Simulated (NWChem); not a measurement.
System meant: C₃H₄N₂; SMILES C/C=N/C#N

Input file for NWChem:

```
start job
memory heap 200 mb stack 900 mb global 1100 mb
geometry units angstroms noautoz
  C     -0.124641    -2.250550     0.000000
  C      0.341392    -0.845500     0.000000
  N     -0.480373     0.134281     0.000000
  C     -0.049724     1.394945     0.000000
  N      0.221457     2.526591     0.000000
  H      0.272877    -2.779225    -0.882371
  H      0.272877    -2.779225     0.882371
  H     -1.220862    -2.297870     0.000000
  H      1.433558    -0.673195     0.000000
end
basis spherical
  * library def2-svp
end
dft
  odft
  mult 2
  xc b3lyp
  iterations 150
  mulliken
end
task dft energy
```

End of the output:

```
 Summary of "ao basis" -> "" (spherical)
 ------------------------------------------------------------------------------
       Tag                 Description            Shells   Functions and Types
 ---------------- ------------------------------  ------  ---------------------
 *                          def2-svp                  on all atoms

                                 NWChem DFT Module
                                 -----------------

 Summary of "ao basis" -> "ao basis" (spherical)
 ------------------------------------------------------------------------------
       Tag                 Description            Shells   Functions and Types
 ---------------- ------------------------------  ------  ---------------------
 C                          def2-svp                 6       14   3s2p1d
 N                          def2-svp                 6       14   3s2p1d
 H                          def2-svp                 3        5   2s1p

 Summary of "ao basis" -> "ao basis" (spherical)
 ------------------------------------------------------------------------------
       Tag                 Description            Shells   Functions and Types
 ---------------- ------------------------------  ------  ---------------------
 C                          def2-svp                 6       14   3s2p1d
 N                          def2-svp                 6       14   3s2p1d
 H                          def2-svp                 3        5   2s1p

      Symmetry analysis of basis
      --------------------------

        a'         63
        a"         27

  number of electrons :                   36
  multiplicity        :                    2
 ------------------------------------------------------------------------
  no. of electrons and multiplicity not compatible                  36
 ------------------------------------------------------------------------
 ------------------------------------------------------------------------
  current input line :
    24: task dft energy
 ------------------------------------------------------------------------
 ------------------------------------------------------------------------
 There is an error in the input file
 ------------------------------------------------------------------------
 For more information see the NWChem manual at https://nwchemgit.github.io

0: no. of electrons and multiplicity not compatible:Received an Error in Communication
```

Problem. What is wrong, and how is it mended?

Solution. The program refused the input. Cause: the multiplicity doesn't fit the number of electrons (an even count wants an odd multiplicity, and the reverse). This input runs:
```
start job
memory heap 200 mb stack 900 mb global 1100 mb
geometry units angstroms noautoz
  C     -0.124641    -2.250550     0.000000
  C      0.341392    -0.845500     0.000000
  N     -0.480373     0.134281     0.000000
  C     -0.049724     1.394945     0.000000
  N      0.221457     2.526591     0.000000
  H      0.272877    -2.779225    -0.882371
  H      0.272877    -2.779225     0.882371
  H     -1.220862    -2.297870     0.000000
  H      1.433558    -0.673195     0.000000
end
basis spherical
  * library def2-svp
end
dft
  xc b3lyp
  iterations 150
  mulliken
end
task dft energy
```
It converges to -226.01980 Ha (B3LYP/def2-SVP).
